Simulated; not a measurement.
## Screening in BaCu2SnS4 (P3_121)

Aim: the electronic dielectric constant of BaCu2SnS4 (P3_121) by perturbation theory, a sum over states and the RPA step of G0W0.

Method: linear response on r2SCAN, plane waves, PAW.

In doubt: the program warns that the response may not be converged on this k-mesh (step 2), which bears on dielectric and field responses.

## (1) The structure

Symmetry: P3_121, No. 152, trigonal system. Conventional cell: a = 6.437 Å, b = 6.437 Å, c = 15.831 Å, α = 90.00°, β = 90.00°, γ = 120.00°. Nearest to Ba lie 8 S at 3.23 to 3.34 Å. Nearest to Cu lie 4 S at 2.33 to 2.39 Å. Nearest to Sn lie 4 S at 2.45 to 2.46 Å. S has 2 Cu at 2.33 to 2.37 Å and 1 Sn at 2.46 Å and 2 Ba at 3.23 to 3.24 Å nearest. S has 2 Cu at 2.33 to 2.39 Å and 1 Sn at 2.45 Å and 2 Ba at 3.26 to 3.34 Å nearest. Farther neighbours and most contacts between anions are not listed.

The cell and positions are those that the Materials Project relaxed with its own functionals (PBE, PBE+U or r2SCAN), kept fixed. Spin-orbit coupling is left out unless a step names it. The default PAW set here is soft_2. Its files were made with PBE.

## (2) Response to a homogeneous field

The response to a uniform field gives ε∞, a yardstick for the screening that GW builds on its mesh.

This step: dielectric response by perturbation theory, r2SCAN, plane waves, PAW.

Contents of input.yaml:

```yaml
crystal:
  lattice:
    - [6.4365004231, 0.0, 0.0]
    - [-3.2182502115, 5.5741728779, 0.0]
    - [0.0, 0.0, 15.830995]
  atoms:
    - { symbol: Ba, position: [0.426402, 0.426402, 0.5] }
    - { symbol: Ba, position: [0.0, 0.573598, 0.16666667] }
    - { symbol: Ba, position: [0.573598, 0.0, 0.83333333] }
    - { symbol: Cu, position: [0.369782, 0.43384, 0.745199] }
    - { symbol: Cu, position: [0.935942, 0.56616, 0.92146767] }
    - { symbol: Cu, position: [0.43384, 0.369782, 0.254801] }
    - { symbol: Cu, position: [0.064058, 0.630218, 0.41186567] }
    - { symbol: Cu, position: [0.56616, 0.935942, 0.07853233] }
    - { symbol: Cu, position: [0.630218, 0.064058, 0.58813433] }
    - { symbol: Sn, position: [0.704992, 0.0, 0.33333333] }
    - { symbol: Sn, position: [0.0, 0.704992, 0.66666667] }
    - { symbol: Sn, position: [0.295008, 0.295008, 0.0] }
    - { symbol: S, position: [0.765195, 0.65191, 0.335819] }
    - { symbol: S, position: [0.886715, 0.234805, 0.00248567] }
    - { symbol: S, position: [0.34809, 0.113285, 0.66915233] }
    - { symbol: S, position: [0.113285, 0.34809, 0.33084767] }
    - { symbol: S, position: [0.234805, 0.886715, 0.99751433] }
    - { symbol: S, position: [0.65191, 0.765195, 0.664181] }
    - { symbol: S, position: [0.939587, 0.440447, 0.54641] }
    - { symbol: S, position: [0.50086, 0.060413, 0.21307667] }
    - { symbol: S, position: [0.060413, 0.50086, 0.78692333] }
    - { symbol: S, position: [0.440447, 0.939587, 0.45359] }
    - { symbol: S, position: [0.49914, 0.559553, 0.12025667] }
    - { symbol: S, position: [0.559553, 0.49914, 0.87974333] }
kpoints:
  mp_grid: { grid: [6, 6, 2] }
hamiltonian:
  xc: r2scan
scf:
  occupations: { method: fixed }
dielectric: {}
```

Command:

```sh
> dft run input.yaml --threads 32 --pin off --max-ram 129024MiB --backend cuda --events-out ev --progress --plain --runs-dir out --devices 1 --max-vram 157GiB  # rebuilt from the run's record
```

Numbers of over 12 decimals in the logs are rounded to 6 here.

The log of the run:

```text
GPUs: using 1 of 1 available (devices: 1).
Engine: dft, aarch64-unknown-linux-gnu
Pseudopotentials: kind: paw
Pseudopotential: Ba, paw, valence charge 10, recommended cutoff 500 eV (meta_gga), Ba.paw
Pseudopotential: Cu, paw, valence charge 19, recommended cutoff 500 eV (meta_gga), Cu.paw
Pseudopotential: Sn, paw, valence charge 14, recommended cutoff 500 eV (meta_gga), Sn.paw
Pseudopotential: S, paw, valence charge 6, recommended cutoff 500 eV (meta_gga), S.paw
Functional definition: r2SCAN
  parameter k0 = 0.174
  parameter k1 = 0.065
  parameter a1 = 4.9479
  exchange = r2scan_x(k0 = k0, k1 = k1, a1 = a1)
  correlation = r2scan_c
concurrent solve slots: 20 of 32 are kept, ahead of what memory takes: no pass of the eigensolver takes more rounds on 20
[...]
Crystal: 24 atoms, lattice volume = 567.987 Å³
Basis set: ecut = 500 eV, 14439 PW (Γ), exchange–correlation on 192×192×480 points (64 copies of the dense FFT grid, shifted against one another)
Bands: 155, of which v1, the nominal top of the filled ones, is band 129 counted from 1 (128 counted from 0)
Symmetry: 6 space group operations
k-points: 40 of 72 (irreducible under 1 space group operation, time reversal used)
Non-local potential: Ba, projectors of the file, l = 0: 3, l = 1: 2, l = 2: 2, l = 3: 2
Non-local potential: Cu, projectors of the file, l = 0: 3, l = 1: 2, l = 2: 3, l = 3: 1
Non-local potential: Sn, projectors of the file, l = 0: 2, l = 1: 2, l = 2: 2, l = 3: 2
Non-local potential: S, projectors of the file, l = 0: 2, l = 1: 2, l = 2: 2
PAW form: soft (Blöchl's): semilocal exchange-correlation on the pseudo side does not see the compensation charge
PAW frozen core: Ba, regenerated for the run's functional (the file was generated under x = pbe(κ = 0.804, μ = 0.219515), c = pbe(β = 0.066725))
PAW frozen core: Cu, regenerated for the run's functional (the file was generated under x = pbe(κ = 0.804, μ = 0.219515), c = pbe(β = 0.066725))
PAW frozen core: Sn, regenerated for the run's functional (the file was generated under x = pbe(κ = 0.804, μ = 0.219515), c = pbe(β = 0.066725))
PAW frozen core: S, regenerated for the run's functional (the file was generated under x = pbe(κ = 0.804, μ = 0.219515), c = pbe(β = 0.066725))
PAW one-centre angular grid: Ba, 302 points (default); XC on 160 Gauss nodes
PAW one-centre angular grid: Cu, 590 points (default); XC on 160 Gauss nodes
PAW one-centre angular grid: Sn, 590 points (default); XC on 249 of its mesh's 2787 points in the sphere
[...]
Initial density: superposition of atomic densities (neutral atoms: chi_scale 0, normalization atom), corrected by the library's trained network
Initial wavefunctions: pseudopotential atomic-orbital guess
[...]
Functional: x = r2scan, c = r2scan; τ floored in thin density (d = 2e-4 eV/Å³)
SCF iter   1: F=—  HF=-86689.684594 eV  |F-HF|=—  |Δ(HF+E_count)|=         —  Δρ=2.10e-2  dr2=1.67e0  dr2_τ=7.42e-2  ethr=1.77e-3  ⟨swp⟩=4.5  Hψ=20792  notcnv=0  defer=921
preconditioner: auto → Resta (q_TF=auto, 2.392 Å⁻¹)  ε∞=4.5  [insulator: Δε(μ)=0.873 eV  Ē_g=11.952 eV  n_scr=150 (ndim 8)  ℏωp=22.3 eV  f_vac=0.072  ε∞_Penn≈4.5]
SCF iter   2: F=—  HF=-86690.015391 eV  |F-HF|=—  |Δ(HF+E_count)|=   3.31e-1  Δρ=1.91e-2  dr2=1.30e0  dr2_τ=1.23e-2  ethr=6.47e-4  ⟨swp⟩=2.0  Hψ=12505  notcnv=0  defer=873
[...]
SCF iter  13: F=-86689.690630 eV  HF=-86689.690630 eV  |F-HF|=1.46e-11  |Δ(HF+E_count)|=  2.18e-10  Δρ=2.98e-8  dr2=5.58e-12  dr2_τ=2.50e-13  ethr=1.00e-12  ⟨swp⟩=12.9  Hψ=33593  notcnv=0
SCF 1 converged in 13 iterations: F = -86689.690630 eV  dr2 = 5.58e-12
  greatest PAW one-centre occupation: 1.000 electrons in one spin orbital (limit 2), on the Cu atom at site 7 (counted from 0), in its partial waves of l = 0
the response reads at least the filled bands of the reference SCF and the lowest empty band at each k-point, and that SCF's band table does not vouch for those bands. The notice of the band table in this run's record says why
[...]
DFPT response loops at Γ: preconditioner auto → Resta (q_TF=auto, 2.392 Å⁻¹)  ε∞=9.7 (no band partly filled); β = 1.00, the filter's whole step (`scf.mixing.beta` (0.50) is not read by the response loops at its default; to damp them type it under 1.00, their step now; it binds the ground state too); Broyden in place of MSR1
── the response to a field inside a basis, on 8×8×4 k-points: an SCF that follows is theirs, and a resumed run solves both again ──
[...]
Bands: 130, of which v1, the nominal top of the filled ones, is band 129 counted from 1 (128 counted from 0)
k-points: 72 of 256 (irreducible under 2 space group operations, time reversal used)
[...]
Eigensolver: Dense (72 Hₖ)
SCF iter   1: F=—  HF=-86688.889077 eV  |F-HF|=—  |Δ(HF+E_count)|=         —  Δρ=4.81e-4  dr2=5.06e-4  dr2_τ=2.05e-4  ethr=1.00e-1
preconditioner: auto → Resta (q_TF=auto, 2.392 Å⁻¹)  ε∞=6.8  [insulator: Δε(μ)=0.815 eV  Ē_g=9.262 eV  n_scr=150 (ndim 8)  ℏωp=22.3 eV  f_vac=0.072  ε∞_Penn≈6.8]
SCF iter   2: F=—  HF=-86688.889338 eV  |F-HF|=—  |Δ(HF+E_count)|=   2.61e-4  Δρ=5.99e-4  dr2=1.24e-3  dr2_τ=2.21e-5  ethr=1.96e-7
SCF iter   3: F=—  HF=-86688.889561 eV  |F-HF|=—  |Δ(HF+E_count)|=   2.23e-4  Δρ=5.42e-4  dr2=1.02e-3  dr2_τ=7.50e-6  ethr=1.96e-7
SCF iter   4: F=—  HF=-86688.889313 eV  |F-HF|=—  |Δ(HF+E_count)|=   2.48e-4  Δρ=4.04e-5  dr2=1.21e-5  dr2_τ=2.26e-7  ethr=1.96e-7
SCF iter   5: F=—  HF=-86688.889319 eV  |F-HF|=—  |Δ(HF+E_count)|=   6.25e-6  Δρ=2.05e-5  dr2=1.93e-6  dr2_τ=2.54e-8  ethr=4.67e-9
SCF iter   6: F=—  HF=-86688.889319 eV  |F-HF|=—  |Δ(HF+E_count)|=   1.13e-7  Δρ=4.60e-6  dr2=1.71e-7  dr2_τ=1.89e-9  ethr=7.46e-10
SCF iter   7: F=-86688.889319 eV  HF=-86688.889319 eV  |F-HF|=2.01e-8  |Δ(HF+E_count)|=   1.89e-8  Δρ=2.67e-6  dr2=4.93e-8  dr2_τ=4.41e-10  ethr=6.63e-11
SCF 1 converged in 7 iterations: F = -86688.889319 eV  dr2 = 4.93e-8
  greatest PAW one-centre occupation: 1.000 electrons in one spin orbital (limit 2), on the Cu atom at site 4 (counted from 0), in its partial waves of l = 0
[...]
DFPT response loops at Γ: preconditioner auto → Resta (q_TF=auto, 2.392 Å⁻¹)  ε∞=8.6 (no band partly filled); β = 1.00, the filter's whole step (`scf.mixing.beta` (0.50) is not read by the response loops at its default; to damp them type it under 1.00, their step now; it binds the ground state too); Broyden in place of MSR1
WARN: field response: inside a basis, on 8×8×4 points, no mesh in reach settles it: take ε∞, Z* and everything formed from them with what they may err, as stated (eps_inf_uncertainty, zstar_uncertainty_e), and compare with field_mesh: kpoints on a denser kpoints.mp_grid
SCF converged after 13 iterations
Free energy (F): -86689.690630 eV
Harris-Foulkes:  -86689.690630 eV  (|F-HF|=1.46e-11)
Internal energy: -86689.690630 eV  (E = F + TS)
E sigma→0 (E₀):  -86689.690630 eV
Fermi energy:    7.571148 eV
--- Per-component energies (eV) ---
  E_band       = -3783.016789
  E_kinetic    = 4143.682086
  E_local      = -43275.944326  (includes V_loc(G=0)·N_el)
  E_nonlocal   = 2843.877641
  E_hartree    = 19651.556222
  E_xc         = -3188.216173
  E_vxc        = -2620.780728  (∫ρ·V_xc dr)
  E_paw        = -45680.929347  (= ΣΔE_a)
  E_vpaw       = -4322.657463  (= ΣTr[D̂ρ^β])
  E_aug_tail   = 0.000902  (compensation charges beyond the density's cutoff)
  E_vtau       = 145.692220  (kinetic-family band-sum trace: ∫τ·v_τ [+ j·A + Jᵃ·Aᵃ] dr)
  E_ewald      = -21183.010994
  E_core_change = -0.706642  (= ΣΔE_core)
  E_smearing   = -0.000000  (= −TS)
  E_closure    = -0.000000  (closes the sum)
  Σ components = -86689.690630   (vs F -86689.690630, Δ=0.00e0)
--- Band table (eV; the first three rows and the last of 40) ---
[... rows of the band table ...]
--- Dielectric response (ions clamped): 3 representative field directions + reference, inside a basis on a mesh of 256 k-points (Σ response iterations 24) ---
  ε∞ (high-frequency dielectric tensor):
        8.341793     0.000000    -0.000000
       -0.000000     8.341793    -0.000000
       -0.000000    -0.000000     7.889463
  Born effective charges Z* (e; rows j = field, columns β = displacement):
    site 0:
         2.91776   -0.39747    0.52163
        -0.39747    2.45880   -0.30116
         0.12720   -0.07344    2.99967
    site 1:
         2.91776    0.39747   -0.52163
         0.39747    2.45880   -0.30116
        -0.12720   -0.07344    2.99967
    site 2:
         2.22932    0.00000    0.00000
         0.00000    3.14724    0.60232
         0.00000    0.14688    2.99967
    site 3:
         0.77052   -0.15150    0.08589
         0.16450    0.70554   -0.16825
        -0.14706    0.07348    0.84114
    site 4:
         0.77052    0.15150   -0.08589
        -0.16450    0.70554   -0.16825
         0.14706    0.07348    0.84114
    site 5:
         0.71616    0.13311    0.18865
        -0.18289    0.75990    0.00974
        -0.13717    0.09062    0.84114
    site 6:
         0.71616   -0.13311   -0.18865
         0.18289    0.75990    0.00974
         0.13717    0.09062    0.84114
    site 7:
         0.72741   -0.18938    0.10276
         0.12661    0.74865    0.15850
         0.00989   -0.16410    0.84114
    site 8:
         0.72741    0.18938   -0.10276
        -0.12661    0.74865    0.15850
        -0.00989   -0.16410    0.84114
    site 9:
         2.68749    0.00000   -0.00000
         0.00000    3.62769   -0.59944
        -0.00000   -0.27463    2.75957
    site 10:
         3.39264    0.40712    0.51913
         0.40712    2.92254    0.29972
         0.23784    0.13732    2.75957
    site 11:
         3.39264   -0.40712   -0.51913
        -0.40712    2.92254    0.29972
        -0.23784    0.13732    2.75957
    site 12:
        -1.56231    0.10785    0.16139
[...]
site 13:
[...]
site 14:
[...]
site 15:
[...]
site 16:
[...]
site 17:
[...]
site 18:
[...]
site 19:
[...]
site 20:
        -1.65994   -0.01928   -0.16022
        -0.13465   -1.91762    0.42001
        -0.25851    0.45673   -2.09302
    site 21:
        -1.78655    0.20775    0.44385
         0.09238   -1.79101   -0.07125
         0.52479   -0.00449   -2.09302
    site 22:
        -1.91985   -0.01541   -0.28363
        -0.13079   -1.65771   -0.34875
        -0.26628   -0.45224   -2.09302
    site 23:
        -1.65994    0.01928    0.16022
         0.13465   -1.91762    0.42001
         0.25851    0.45673   -2.09302
  Z* charge neutrality: 1.218e-1 e pre-enforcement
  solved inside a basis spanned on kpoints, on 8×8×4 k-points, which do not settle them: ε∞ is read to err by 4.3e-1, Z* by 2.5e-1 e (field_mesh: kpoints solves on kpoints); Z* is corrected for what the basis lacks
```

Wall time 77 s (1 × NVIDIA GB200 with 32 threads of Arm Neoverse V2, shared host); peak memory 23 GiB.

Reading the cycles: dr2 is the Hartree energy of the density residual (eV), the measure of convergence; HF is the Harris–Foulkes estimate of the energy, which meets the free energy F at convergence.

This step gave:

- stated error of ε∞: 0.43

One over ε∞ averages 0.12, well under the quarter of exact exchange in PBE0, which by this rule of thumb may open the gap too far.

High-frequency dielectric tensor:

```
8.34 0.00 0.00
0.00 8.34 0.00
0.00 0.00 7.89
```

Born effective charge (e), principal values of the symmetric part by kind of site:

```csv
atom,atoms with these values,low,middle,high,mean
Ba1,3,2.23,2.69,3.46,2.79
Cu4,6,0.69,0.76,0.87,0.77
Sn10,3,2.58,2.69,3.81,3.02
S13,6,-2.29,-1.71,-1.37,-1.79
S19,6,-2.47,-1.80,-1.41,-1.89
```

In full for S13:

```
-1.56  0.11  0.16
 0.40 -2.18  0.02
 0.21 -0.12 -1.63
```

## (3) Independent-particle spectrum

The independent-particle spectrum shows where the oscillator strength lies, before excitons and local fields.

This step: independent-particle optics on r2SCAN, plane waves, PAW.

input.yaml, as its differences from that of step 2:

```diff
@@ -36,2 +36,4 @@
   occupations: { method: fixed }
-dielectric: {}
+  n_extra_bands: 389
+output:
+  optics: { e_range: [0, 25], de: 0.1, sigma: 0.2 }
```

The log of the run:

```text
[...]
GPUs: using 1 of 1 available (devices: 1).
[...]
device memory: the entry about to start is reckoned to put 36.9 GiB on a device that reports 182.5 GiB free (of which the cap on the GPU budget leaves the run 157.0 GiB)
GPU FFT provider: cuFFT
GPU libraries: cuBLAS 13.8.1, cuFFT 12.4.0, cuSOLVER 12.3.2
GPU matrix products: emulated (plane waves: as basis.precision tells), large ones in fixed point in workspaces of 1.00 GiB
Crystal: 24 atoms, lattice volume = 567.987 Å³
Basis set: ecut = 500 eV, 14439 PW (Γ), exchange–correlation on 192×192×480 points (64 copies of the dense FFT grid, shifted against one another)
Bands: 518, of which v1, the nominal top of the filled ones, is band 129 counted from 1 (128 counted from 0)
Symmetry: 6 space group operations
[...]
k-points: 14 of 72 (time reversal used)
[...]
GPU buffer pool allocated for 276480 grid points (all kernels)
GPU transforms: local potential and band sums: pruned to the plane-wave sphere, on 48×48×120
[...]
SCF iter   1: F=—  HF=-86689.691668 eV  |F-HF|=—  |Δ(HF+E_count)|=         —  Δρ=2.09e-2  dr2=1.66e0  dr2_τ=7.37e-2  ethr=1.77e-3  ⟨swp⟩=5.0  Hψ=25076  notcnv=0  defer=5410
[...]
SCF iter  13: F=-86689.690630 eV  HF=-86689.690630 eV  |F-HF|=2.91e-11  |Δ(HF+E_count)|=  4.37e-11  Δρ=2.13e-8  dr2=3.94e-12  dr2_τ=2.46e-13  ethr=1.00e-12  ⟨swp⟩=19.5  Hψ=87299  notcnv=0
SCF 1 converged in 13 iterations: F = -86689.690630 eV  dr2 = 3.94e-12
[...]
Optics k sum: 0 of 14 k-points
Optics k sum: 1 of 14 k-points
[...]
Optics k sum: 14 of 14 k-points
[...]
SCF converged after 13 iterations
Free energy (F): -86689.690630 eV
[...]
Internal energy: -86689.690630 eV  (E = F + TS)
E sigma→0 (E₀):  -86689.690630 eV
Fermi energy:    7.571148 eV
[...]
--- Band table (eV; the first three rows and the last of 14) ---
[... rows of the band table ...]
```

Run time: 59 s. Hardware: 1 × NVIDIA GB200 with 32 threads; peak memory 17 GiB.

This step gave:

| Item | Value |
| --- | --- |
| ε∞ without local fields (xx, yy, zz) | 8.894, 8.894, 8.278 |
| electrons in the f-sum (xx, yy, zz) | 163.9, 163.9, 163.8 |
| bands in the explicit sum (the static value is completed to all bands) | 518 |

The sum gives ε∞ = 8.89 and 8.28 without local fields.

The ε₂ has structure finer than the step of the table below, so its rows give means over 1 eV, whole bins alone (the curve runs from 0 to 25 eV). Peaks (eV: height): xx=yy 1.8: 5.67, 4.2: 5.83, 6.6: 6.97; zz 2.0: 6.05, 4.3: 6.17, 7.2: 6.52.

Independent particles, no local fields, Gaussian width 0.2 eV. ε₂ against photon energy; means over each step:

```csv
photon energy (eV),xx=yy,zz
1,1.74,1.07
2,5.12,4.89
3,3.92,3.38
4,5.03,5.16
5,5.58,5.84
6,6.38,6.20
7,6.62,6.40
8,5.70,6.00
9,3.85,4.06
10,2.70,2.99
11,2.17,2.28
12,1.52,1.51
13,1.24,1.18
14,1.00,0.934
15,0.845,0.768
16,0.944,0.831
17,1.31,1.22
18,1.32,1.28
19,0.901,0.889
20,0.564,0.615
21,0.400,0.446
22,0.309,0.313
23,0.269,0.255
24,0.207,0.199
```

[end of part 1 of 2]

[Paths, hosts, dates, memory and timing lines, banners, echoed tables and standing remarks are left out of the program output.]

[Logs are printed without paths, hosts, clocks, repeated set-up lines and the standing remarks that a program may print on its own settings, such as how far it seeks lower states.]

[Runs of the session that timed out or met a known fault of the program may be left out.]

[Cells called generated may have been cut or substituted from an entry of the Crystallography Open Database or the Materials Project.]

[Hosts, paths, dates, database ids (printed as entryN), source tags and the programs' standing remarks are cut or masked in the printed files.]
